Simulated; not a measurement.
# Sr2C (model cell, started as antifluorite): from the cell to its phonons, part 2 of 2

Wanted: vibrations and spectra of Sr2C (model cell, started as antifluorite); the cell is already relaxed. After the zone centre comes a 4×4×4 q mesh on a 12×12×12 k mesh.

DFT PBEsol, scalar-relativistic, plane waves, PAW.

So far. Step 2 (Linear response at the zone centre): Before it was imposed, the acoustic sum rule was missed by 1.5e-5 eV/Å². Small misses are needed for a sound result but don't prove that mesh and cutoff are converged. The lowest optical mode is real, 128 cm⁻¹.

The structure was built from a prototype and need not be the compound's stable phase.

## 3. Phonons on a q mesh

Stability and thermal properties need the whole zone. Linear response on a 4×4×4 q mesh gives force constants as far as a supercell of that size would.

input.yaml reads:

```yaml
crystal:
  lattice:
    - [0.0, 3.3086757633, 3.3086757633]
    - [3.3086757633, 0.0, 3.3086757633]
    - [3.3086757633, 3.3086757633, 0.0]
  atoms:
    - { symbol: C, position: [0.0, 0.0, 0.0] }
    - { symbol: Sr, position: [0.25, 0.25, 0.25] }
    - { symbol: Sr, position: [0.75, 0.75, 0.75] }
kpoints:
  mp_grid: { grid: [12, 12, 12] }
hamiltonian:
  xc: pbesol
scf:
  occupations: { method: methfessel_paxton, width: 0.2 }
output:
  eigenvalues: true
phonons:
  method: dfpt
  qmesh: [4, 4, 4]
  temperatures: { t_max: 1000, t_step: 50 }
  qpath:
    path:
      - [[0.0, 0.0, 0.0], [0.5, 0.0, 0.5], [0.625, 0.25, 0.625]]
      - [[0.375, 0.375, 0.75], [0.0, 0.0, 0.0], [0.5, 0.5, 0.5], [0.5, 0.25, 0.75], [0.5, 0.0, 0.5]]
    npoints: 10
```

The run is started by

```console
dft run input.yaml --threads 8 --pin off --max-ram 14336MiB --backend cpu --events-out ev --progress --plain --runs-dir out
```

Numbers of over 12 decimals in the logs are rounded to 6 here.

The log of the run:

```text
Warning: phonons: the dynamical matrix that this run interpolates holds no multipole term above the dipole-dipole one, and a site of this crystal is no centre of inversion, so its interpolated transverse optical and acoustic branches and sound speeds can stay off near Gamma, and the density of states and the thermodynamics with them. What a run solves at a wave vector of phonons.qpoints, Gamma apart, where the deck admits one, is free of this, and under fd what a larger phonons.supercell samples
[...]
Crystal: 3 atoms, lattice volume = 72.442 Å³
Basis set: ecut = 420 eV, 1411 PW (Γ), exchange–correlation on 64×64×64 points (8 copies of the dense FFT grid, shifted against one another)
Bands: 16, of which v1, the nominal top of the filled ones, is band 12 counted from 1 (11 counted from 0)
Symmetry: 48 space group operations
k-points: 72 of 1728
[...]
SCF iter   1: F=—  HF=-7229.381237 eV  |F-HF|=—  |Δ(HF+E_count)|=         —  Δρ=5.02e-3  dr2=2.70e-2  ethr=1.77e-3  ⟨swp⟩=8.7  Hψ=7403  notcnv=0
[...]
SCF iter  10: F=-7229.379107 eV  HF=-7229.379107 eV  |F-HF|=2.73e-12  |Δ(HF+E_count)|=  1.00e-11  S|Δr|=    0.00e0  Δρ=1.89e-8  dr2=2.27e-13  ethr=1.00e-12  ⟨swp⟩=6.0  Hψ=5364  notcnv=0
SCF 1 converged in 10 iterations: F = -7229.379107 eV  dr2 = 2.27e-13
[...]
iter 1 solved again at ethr=1.27e-7 eV; its pass at ethr=3.10e-3 eV (dr2=3.04e-5 eV) is discarded
SCF iter   1: F=—  HF=-7229.379110 eV  |F-HF|=—  |Δ(HF+E_count)|=         —  Δρ=6.55e-7  dr2=2.98e-10  ethr=1.27e-7  ⟨swp⟩=4.7  Hψ=11905  notcnv=0
eigensolver tolerance schedule: the retry pair's looser diagonalisation over-reported the residual by 101962.24 of it (diagonalisation noise at an unbounded share of the residual, at the tolerance the schedule requests for it); recorded, not acted on — ethr = c·dr2/N_el stays at c = 1.0e-1
[...]
SCF iter   2: F=—  HF=-7229.379107 eV  |F-HF|=—  |Δ(HF+E_count)|=   2.89e-6  S|Δr|=    0.00e0  Δρ=5.94e-7  dr2=4.24e-10  ethr=1.24e-12  ⟨swp⟩=4.2  Hψ=3382  notcnv=0
[...]
SCF iter   5: F=-7229.379107 eV  HF=-7229.379107 eV  |F-HF|=9.09e-13  |Δ(HF+E_count)|=  3.64e-12  S|Δr|=    0.00e0  Δρ=5.66e-8  dr2=2.43e-12  ethr=1.00e-12  ⟨swp⟩=3.5  Hψ=3081  notcnv=0
SCF 2 converged in 5 iterations: F = -7229.379107 eV  dr2 = 2.43e-12
phonons: the bands overlap, so this run is a metal and interpolates without the dipole-dipole term. If the crystal is really an insulator or semiconductor, its LO-TO splitting is missing
NSCF: frozen V_eff on 72 k-points
[...]
DFPT response loops at q = (0, 0, 0) (fractional): preconditioner auto → Kerker (q_TF=auto, 2.269 Å⁻¹) (partly filled bands, converged f_vac=0.000); β = 1.00, the filter's whole step (`scf.mixing.beta` (0.50) is not read by the response loops under this deck's `scf.mixing.preconditioner`; to damp them name `kerker` or `kerker_dos`, under which they read `scf.mixing.beta`, and type it under 1.00, their step now; both keys bind the ground state too); Broyden in place of MSR1
[...]
SCF converged after 10 iterations
[...]
Free energy (F): -7229.379107 eV
[...]
Internal energy: -7229.382483 eV  (E = F + TS)
E sigma→0 (E₀):  -7229.379951 eV
Entropy (-TS):   0.003376 eV (1.125 meV/atom)
Fermi energy:    8.628725 eV
[...]
--- Band table (eV; the first three rows and the last of 72) ---
  k-point 0: bands = [... 8 lower, 0.3454, 7.1154, 7.1154, 7.1154, 8.6284, 9.8639, 9.8639, 13.9440]
  k-point 1: bands = [... 8 lower, 0.3894, 6.9636, 7.1647, 7.1647, 8.9686, 9.9285, 9.9285, 13.6104]
  k-point 2: bands = [... 8 lower, 0.5069, 6.7560, 7.3055, 7.3055, 9.7096, 10.1184, 10.1184, 12.9443]
  k-point 71: bands = [... 8 lower, 1.0303, 7.5313, 7.5313, 8.4921, 8.7803, 11.3557, 11.3557, 12.6163]
--- Phonons (Γ-DFPT): 2 representative perturbations + reference (Σ response iterations 6) ---
  ASR residual: 6.586e-6 → 0.000e0 eV/Å²; symmetrization residual: 3.889e-7 eV/Å²
  ASR residual per site (eV/Å²): 6.59e-6 6.09e-6 6.09e-6
  Γ frequencies (cm⁻¹): 0.00 0.00 0.00 127.67 127.67 127.67 203.10 203.10 203.10
--- Phonons (arbitrary-q DFPT): 8 irreducible q on the 4×4×4 mesh ---
  q = [0.0000, 0.0000, 0.0000] (star 1, of the zone-centre solve; hermiticity 2.55e-7, symmetrization 1.59e-14): -0.00 -0.00 0.00 127.67 127.67 127.67 203.10 203.10 203.10
  q = [0.0000, 0.0000, 0.2500] (star 8, 2 solved perturbations on 936 of 1728 k-point pairs; hermiticity 2.67e-7, symmetrization 3.87e-9): 61.30 61.30 68.00 121.75 123.28 123.28 201.35 201.35 262.56
[...]
q = [0.0000, 0.2500, 0.2500] (star 6, 4 solved perturbations in 1608 linear systems a pass and spin channel, the states on 510 of 1728 k-point pairs; hermiticity 2.34e-7, symmetrization 4.14e-9): 30.92 30.92 88.31 114.85 126.36 126.36 200.31 200.31 276.31
[...]
sum rule: each row above includes the acoustic sum rule's correction from the zone centre's row sums; it moved no ω² by more than (0.39 cm⁻¹)²
  mesh force constants: q→R imaginary residual 7.95e-18; ASR residual 6.586e-6 → 0.000e0 eV/Å²; symmetrization residual 1.776e-15 eV/Å²
  interpolated dispersion: 62 rows × 9 modes
  density of states and harmonic sums: on the 16×16×16 q-mesh, interpolated from the force constants of a 4×4×4 supercell (no non-analytic term)
  largest difference from the sums on the solved wave vectors: F 2.77e-2 eV, S 3.37e-5 and C_V 5.94e-6 eV/K
  zero-point energy: 0.078683 eV/cell   skipped modes (ω ≤ 0): 23, of them read as no rigid motion or as one in doubt: 20 (1.179e-1 modes/cell left out, lowest -39.48 cm⁻¹)   left out of the sums: 1.32e-2 of the cell's modes: C_V's classical limit lies that fraction below 3 k_B per atom; for a crystal, a wire or a layer, F and S can be off by more, and a phonons.interpolated_qmesh denser along its periods is the remedy for the sampling
```

It took 4.3 min on 8 threads of Arm Neoverse V1, shared host; peak memory 4.2 GiB.

This step gave:

* sum-rule residual before enforcement: 6.59e-6 eV/Å²
* lowest frequency on the path: -39.48 cm⁻¹
* highest frequency on the path or at a solved wavevector: 331 cm⁻¹
* lowest mode on the q mesh (acoustic modes at Γ apart): -39.48 cm⁻¹

Frequencies (cm⁻¹) solved at each irreducible wavevector; negative means imaginary. Frequencies by wavevector, by row:

| q in reciprocal lattice units | star | mode 1 | mode 2 | mode 3 | mode 4 | mode 5 | mode 6 | mode 7 | mode 8 | mode 9 |
| --- | --- | --- | --- | --- | --- | --- | --- | --- | --- | --- |
| 0 0 0 | 1 | 0 | 0 | 0 | 127.7 | 127.7 | 127.7 | 203.1 | 203.1 | 203.1 |
| 0 0 0.25 | 8 | 61.3 | 61.3 | 68 | 121.8 | 123.3 | 123.3 | 201.3 | 201.3 | 262.6 |
| 0 0 -0.5 | 4 | 96.2 | 99.5 | 99.5 | 116.3 | 116.3 | 125.5 | 191.3 | 191.3 | 319.9 |
| 0 0.25 0.25 | 6 | 30.9 | 30.9 | 88.3 | 114.8 | 126.4 | 126.4 | 200.3 | 200.3 | 276.3 |
| 0 0.25 -0.5 | 24 | 46.5 | 68 | 69.7 | 124.2 | 127 | 149.9 | 178.3 | 223.5 | 306.9 |
| 0 0.25 -0.25 | 12 | 37.7 | 95.3 | 101 | 111.8 | 112.2 | 146.4 | 171 | 248.2 | 289.1 |
| 0 -0.5 -0.5 | 3 | -39.5 | 51.3 | 51.3 | 101.5 | 101.5 | 162.1 | 175.3 | 175.3 | 331 |
| 0.25 -0.5 -0.25 | 6 | -18 | 38.7 | 105.7 | 105.7 | 121 | 160.3 | 180.1 | 277.2 | 277.2 |

Interpolated from a 4×4×4 q mesh. The phonon branches at the labelled points (cm⁻¹):

| point | branch 1 | branch 2 | branch 3 | branch 4 | branch 5 | branch 6 | branch 7 | branch 8 | branch 9 |
| --- | --- | --- | --- | --- | --- | --- | --- | --- | --- |
| Γ | 0 | 0 | 0 | 128 | 128 | 128 | 203 | 203 | 203 |
| halfway | 31 | 31 | 88 | 115 | 126 | 126 | 200 | 200 | 276 |
| X | -40 | 51 | 51 | 102 | 102 | 162 | 175 | 175 | 331 |
| halfway | -36 | 56 | 57 | 107 | 115 | 162 | 173 | 190 | 327 |
| U | -22 | 68 | 70 | 118 | 126 | 161 | 168 | 233 | 311 |
| jump to K | -22 | 68 | 70 | 118 | 126 | 161 | 168 | 233 | 311 |
| halfway | 37 | 88 | 91 | 107 | 113 | 138 | 186 | 222 | 276 |
| Γ | 0 | 0 | 0 | 128 | 128 | 128 | 203 | 203 | 203 |
| halfway | 61 | 61 | 68 | 122 | 123 | 123 | 201 | 201 | 263 |
| L | 96 | 100 | 100 | 116 | 116 | 126 | 191 | 191 | 320 |
| halfway | 54 | 66 | 102 | 110 | 133 | 147 | 176 | 245 | 300 |
| W | -18 | 39 | 106 | 106 | 121 | 160 | 180 | 277 | 277 |
| halfway | -32 | 47 | 73 | 111 | 119 | 162 | 177 | 205 | 321 |
| X | -40 | 51 | 51 | 102 | 102 | 162 | 175 | 175 | 331 |

The phonon branches as a text plot (rows in cm⁻¹):

```
    323 |         *******                       ****          ***
    308 |        *       **                    *    **      **
    292 |       *          * ***              *       ***  *
    277 |      *            *   *            *           **
    262 |    **            * **  *          *          **  *
    246 |                                  *          *
    231 |   *            **    *  **      *          *      *
    215 |  *                    ******   *          *        *
    200 |********       *        ***************  **          *
    184 |        ***  **       **               ******   ***** *
    169 |           ***********                       ***    ****
    153 |         ***    ******                       *******
    138 |       **             *****                ****
    123 |*********     ********  ********************   *******
    107 |   ****  *******      ***               *  ******** ****
     92 |    ***            *** *             ******        *
     76 |   *   *         **     *           **     **       *
     61 |              ****       **       **        ***      **
     45 |  *     ******        *    *     **           **********
     30 | *  ****           *** *****    **             *
     15 | ***     **       *        **  *
     -1 |*                            **
    -16 |                 *                              ***
    -32 |           ******                                  *****
         Γ           X  U|K            Γ         L        W     X
```

Tetrahedra on a 16×16×16 mesh, mean over bins of 5 cm-1. Interpolated from a 4×4×4 q mesh. Phonon density of states against wavenumber; read off at these points:

| wavenumber (cm⁻¹) | phonon density of states (1/cm⁻¹/cell) |
| --- | --- |
| -38 | 0.00132 |
| -22 | 0.00373 |
| -12 | 0.00297 |
| 2 | 0.00297 |
| 12 | 0.00457 |
| 28 | 0.014 |
| 38 | 0.0317 |
| 52 | 0.0437 |
| 62 | 0.0361 |
| 78 | 0.0353 |
| 92 | 0.0447 |
| 98 | 0.0533 |
| 102 | 0.0132 |
| 118 | 0.0963 |
| 128 | 0.117 |
| 142 | 0.0223 |
| 152 | 0.0251 |
| 168 | 0.00895 |
| 178 | 0.0608 |
| 192 | 0.0245 |
| 202 | 0.0377 |
| 218 | 0.0159 |
| 232 | 0.0125 |
| 242 | 0.0115 |
| 258 | 0.0102 |
| 268 | 0.00843 |
| 282 | 0.00828 |
| 292 | 0.0248 |
| 302 | 0.0311 |
| 308 | 0.0224 |
| 318 | 0.00978 |
| 332 | 8.0e-5 |

The partial phonon density of states has structure finer than the step of the table below, so its rows give means over 20 cm⁻¹, whole bins alone (the curve runs from -48.4 to 350 cm⁻¹). Peaks (cm⁻¹: height): C 121.9: 0.0104, 177.1: 0.0372, 202.1: 0.0316, 229.7: 0.0152, 297.3: 0.0276; Sr 49.3: 0.0450, 94.4: 0.0467, 124.5: 0.101.

Phonopy on the run's constants, 15x15x15 mesh, Gaussian sigma 2.8 cm-1. Interpolated from a 4×4×4 q mesh. Table of partial phonon density of states by wavenumber; means over each step; values in 1/cm⁻¹/cell:

| wavenumber (cm⁻¹) | C | Sr |
| --- | --- | --- |
| -20 | 0 | 0.00410 |
| 0 | 1.1e-5 | 0.00173 |
| 20 | 2.3e-4 | 0.00903 |
| 40 | 7.4e-4 | 0.0322 |
| 60 | 6.8e-4 | 0.0370 |
| 80 | 5.8e-4 | 0.0343 |
| 100 | 0.00148 | 0.0379 |
| 120 | 0.00791 | 0.0813 |
| 140 | 0.00158 | 0.0309 |
| 160 | 0.00321 | 0.0175 |
| 180 | 0.0275 | 0.00734 |
| 200 | 0.0265 | 0.00265 |
| 220 | 0.0150 | 1.0e-3 |
| 240 | 0.0114 | 5.0e-4 |
| 260 | 0.00906 | 3.1e-4 |
| 280 | 0.0102 | 3.0e-4 |
| 300 | 0.0246 | 5.1e-4 |
| 320 | 0.00915 | 8.8e-5 |
| 340 | 2.7e-4 | 0 |

Symmetry leaves 8 wavevectors to solve. The lowest mode among them, the acoustic zeros apart, lies at q = (0, -0.5, -0.5) and is imaginary, 39.5i cm⁻¹, so the energy falls along it.

## 4. The same by displaced supercells

Finite displacements in a 2×2×2 supercell give force constants from forces alone. They are exact at the wavevectors that the supercell holds, where they check the linear-response result.

Changes to input.yaml since step 3:

```diff
@@ -18,4 +18,4 @@
 phonons:
-  method: dfpt
-  qmesh: [4, 4, 4]
+  method: fd
+  supercell: [2, 2, 2]
   temperatures: { t_max: 1000, t_step: 50 }
```

The log of the run:

```text
[...]
Crystal: 24 atoms, lattice volume = 579.539 Å³
Basis set: ecut = 420 eV, 11311 PW (Γ), exchange–correlation on 128×128×128 points (8 copies of the dense FFT grid, shifted against one another)
Bands: 115, of which v1, the nominal top of the filled ones, is band 96 counted from 1 (95 counted from 0)
Symmetry: 384 space group operations
k-points: 16 of 216
[...]
SCF iter   1: F=—  HF=-57835.032856 eV  |F-HF|=—  |Δ(HF+E_count)|=         —  Δρ=1.77e-8  dr2=2.04e-12  ethr=1.00e-12  ⟨swp⟩=3.0  Hψ=4730  notcnv=0
[...]
SCF iter   2: F=-57835.032856 eV  HF=-57835.032856 eV  |F-HF|=2.18e-11  |Δ(HF+E_count)|=  3.64e-11  S|Δr|=    0.00e0  Δρ=1.00e-8  dr2=4.97e-13  ethr=1.00e-12  ⟨swp⟩=3.0  Hψ=3989  notcnv=0
SCF 1 converged in 2 iterations: F = -57835.032856 eV  dr2 = 4.97e-13
[...]
Crystal: 3 atoms, lattice volume = 72.442 Å³
Basis set: ecut = 420 eV, 1411 PW (Γ), exchange–correlation on 64×64×64 points (8 copies of the dense FFT grid, shifted against one another)
Bands: 16, of which v1, the nominal top of the filled ones, is band 12 counted from 1 (11 counted from 0)
Symmetry: 48 space group operations
k-points: 72 of 1728
[...]
SCF iter   2: F=-7229.379107 eV  HF=-7229.379107 eV  |F-HF|=3.02e-10  |Δ(HF+E_count)|=   2.85e-6  S|Δr|=    0.00e0  Δρ=5.58e-7  dr2=3.66e-10  ethr=1.11e-12  ⟨swp⟩=7.7  Hψ=5935  notcnv=0
SCF 2 converged in 2 iterations: F = -7229.379107 eV  dr2 = 3.66e-10
[...]
Symmetry: 8 space group operations
k-points: 30 of 216 (time reversal used)
[...]
SCF iter  10: F=-57835.032849 eV  HF=-57835.032849 eV  |F-HF|=1.46e-11  |Δ(HF+E_count)|=  7.28e-12  S|Δr|=    0.00e0  Δρ=1.66e-8  dr2=2.98e-12  ethr=1.00e-12  ⟨swp⟩=6.2  Hψ=13933  notcnv=0
SCF 3 converged in 10 iterations: F = -57835.032849 eV  dr2 = 2.98e-12
[...]
Symmetry: 4 space group operations
k-points: 46 of 216 (time reversal used)
[...]
SCF iter  10: F=-57835.032845 eV  HF=-57835.032845 eV  |F-HF|=7.28e-12  |Δ(HF+E_count)|=  1.46e-11  S|Δr|=    0.00e0  Δρ=1.41e-8  dr2=3.05e-12  ethr=1.00e-12  ⟨swp⟩=6.0  Hψ=25477  notcnv=0
SCF 4 converged in 10 iterations: F = -57835.032845 eV  dr2 = 3.05e-12
[...]
SCF converged after 2 iterations
[...]
Free energy (F): -57835.032856 eV
[...]
Internal energy: -57835.059868 eV  (E = F + TS)
E sigma→0 (E₀):  -57835.039609 eV
Entropy (-TS):   0.027012 eV (1.125 meV/atom)
Fermi energy:    8.628725 eV
[...]
--- Band table (eV; the first three rows and the last of 16) ---
  k-point 0: bands = [... 92 lower, 8.5417, 8.6284, 8.6637, 8.6637, 8.6637, 8.6637, 8.6637, 8.6637, ... 15 higher]
  k-point 1: bands = [... 92 lower, 8.5495, 8.6165, 8.6165, 8.6165, 8.6395, 8.6395, 8.6395, 8.9686, ... 15 higher]
  k-point 2: bands = [... 92 lower, 8.3240, 8.4897, 8.4897, 8.4897, 8.8545, 8.8545, 8.8545, 9.6793, ... 15 higher]
  k-point 15: bands = [... 92 lower, 8.1965, 8.1965, 8.4755, 8.4755, 8.8369, 8.8369, 9.1949, 9.1949, ... 15 higher]
--- Phonons: 2 displaced members + reference (amplitude 0.0025 Å, Σ member SCF iterations 20) ---
  symmetry images taken by strict's conditions (phonons.symmetry_images: auto; settled by no image being taken that strict refuses)
  ASR residual: 3.226e-5 → 0.000e0 eV/Å²; symmetrization residual: 1.114e-5 eV/Å²
  largest component of a force at the reference: 2.9e-17 eV/Å
  ASR residual per site (eV/Å²): 3.23e-5 7.04e-6 7.04e-6
  Γ frequencies (cm⁻¹): 0.00 0.00 0.00 127.68 127.68 127.68 203.10 203.10 203.10
[...]
```

Run time: 93 s. Hardware: 8 threads; peak memory 4 GiB.

Numbers from this step:

- atoms in the supercell: 24
- sum-rule residual before enforcement: 3.23e-5 eV/Å²

Interpolated from a 2×2×2 supercell. Phonon branches along the path, in cm⁻¹:

| point | branch 1 | branch 2 | branch 3 | branch 4 | branch 5 | branch 6 | branch 7 | branch 8 | branch 9 |
| --- | --- | --- | --- | --- | --- | --- | --- | --- | --- |
| Γ | 0 | 0 | 0 | 128 | 128 | 128 | 203 | 203 | 203 |
| halfway | 32 | 32 | 88 | 118 | 128 | 128 | 193 | 193 | 280 |
| X | -40 | 51 | 51 | 102 | 102 | 162 | 175 | 175 | 331 |
| halfway | -33 | 56 | 57 | 108 | 113 | 160 | 174 | 189 | 322 |
| U | -5 | 69 | 71 | 120 | 124 | 156 | 171 | 225 | 299 |
| jump to K | -5 | 69 | 71 | 120 | 124 | 156 | 171 | 225 | 299 |
| halfway | 38 | 93 | 94 | 110 | 112 | 138 | 192 | 214 | 273 |
| Γ | 0 | 0 | 0 | 128 | 128 | 128 | 203 | 203 | 203 |
| halfway | 66 | 66 | 70 | 122 | 122 | 125 | 198 | 198 | 268 |
| L | 96 | 100 | 100 | 116 | 116 | 126 | 191 | 191 | 320 |
| halfway | 61 | 66 | 101 | 112 | 133 | 143 | 180 | 231 | 294 |
| W | 29 | 34 | 104 | 104 | 121 | 154 | 182 | 264 | 264 |
| halfway | -27 | 47 | 72 | 111 | 117 | 158 | 179 | 199 | 314 |
| X | -40 | 51 | 51 | 102 | 102 | 162 | 175 | 175 | 331 |

The phonon branches as a text plot (rows in cm⁻¹):

```
    323 |         ******                        ***           ***
    308 |        *      **                     *   ***       *
    292 |       *         *                  **       **    *
    277 |      *           * ****                       *  *
    262 |    **             *    *          *            **
    246 |   *              * **   **       *           **  *
    231 |                 *    *          *           *     *
    215 | **             *      *   **   *          **       *
    200 |*******        *       ****************  **
    184 |       ****  **     ***                ****************
    169 |           *********                                  **
    153 |        ****  ********                        ********
    138 |       *              *****                ****
    123 |*********      *******  ********************   ******
    107 |   ***   *******    ****                *  ******** ****
     92 |      *            *** *             ******       **
     76 |   *   *         **     *          **      **       *
     61 |  *           ***        **       **         **      **
     45 |        ******      ****   *     *            **   *****
     30 | * *****          **    *** *   *               ***
     15 | **      **                **  *
     -1 |*                *           **                    *
    -16 |                *                                   *
    -32 |           *****                                     ***
         Γ           X  U|K            Γ         L        W     X
```

Tetrahedra on a 16×16×16 mesh, mean over bins of 5 cm-1. Interpolated from a 2×2×2 supercell. The phonon density of states by wavenumber; read off at these points:

| wavenumber (cm⁻¹) | phonon density of states (1/cm⁻¹/cell) |
| --- | --- |
| -38 | 7.3e-4 |
| -28 | 0.00222 |
| -18 | 0.00148 |
| -8 | 0.00165 |
| 2 | 0.00189 |
| 12 | 0.00295 |
| 22 | 0.00702 |
| 32 | 0.0172 |
| 42 | 0.0455 |
| 48 | 0.0460 |
| 52 | 0.0447 |
| 62 | 0.0364 |
| 72 | 0.0353 |
| 82 | 0.0371 |
| 92 | 0.0459 |
| 98 | 0.0620 |
| 102 | 0.0115 |
| 112 | 0.0674 |
| 122 | 0.103 |
| 128 | 0.109 |
| 132 | 0.058 |
| 142 | 0.0284 |
| 152 | 0.0319 |
| 162 | 0.00171 |
| 172 | 0.0116 |
| 178 | 0.0580 |
| 182 | 0.0514 |
| 192 | 0.0341 |
| 202 | 0.0472 |
| 212 | 0.0181 |
| 222 | 0.0143 |
| 232 | 0.0118 |
| 242 | 0.0100 |
| 252 | 0.00816 |
| 262 | 0.00323 |
| 272 | 0.00906 |
| 282 | 0.0204 |
| 292 | 0.0252 |
| 302 | 0.0207 |
| 312 | 0.0105 |
| 322 | 0.00357 |
| 332 | 2.0e-5 |

At Γ the two methods differ by at most 0.0 cm⁻¹.

## 5. What came out

- space group (within 0.01 Å): Fm-3m
- volume per atom: 24.1 Å³
- electronic character: no gap on this mesh
- highest optical mode at the zone centre (no LO-TO term): 203 cm⁻¹
- lowest optical zone-centre mode: 128 cm⁻¹
- lowest mode on the q mesh (acoustic modes at Γ apart): -39.5 cm⁻¹
- highest frequency on the path or at a solved wavevector: 331 cm⁻¹
- imaginary modes on the 4×4×4 q mesh: yes

In words: Modes are clearly imaginary (beyond 10i cm⁻¹) at 2 of the 8 irreducible wavevectors, most at q = (0, -0.5, -0.5) (39.5i cm⁻¹), so this structure is not a minimum of the energy. The optical modes at Γ span 128 to 203 cm⁻¹. The highest mode in this list at Γ, 203.1 cm⁻¹, is mostly motion of C (94 % of the kinetic energy). Finite displacements and linear response differ by 0.0 cm⁻¹ in the highest zone-centre mode. With no gap, or one that is small against the smearing, the frequencies hang on the k mesh and the smearing, most of all near Kohn anomalies. The starting cell was built on a prototype and not taken from a measurement, so the phase need not exist. These are harmonic frequencies at zero temperature: anharmonic shifts, linewidths and thermal expansion are left out.

[Logs are printed without paths, hosts, clocks, repeated set-up lines and the standing remarks that a program may print on its own settings, such as how far it seeks lower states.]

[Hosts, paths, dates, database ids (printed as entryN), source tags and the programs' standing remarks are cut or masked in the printed files.]
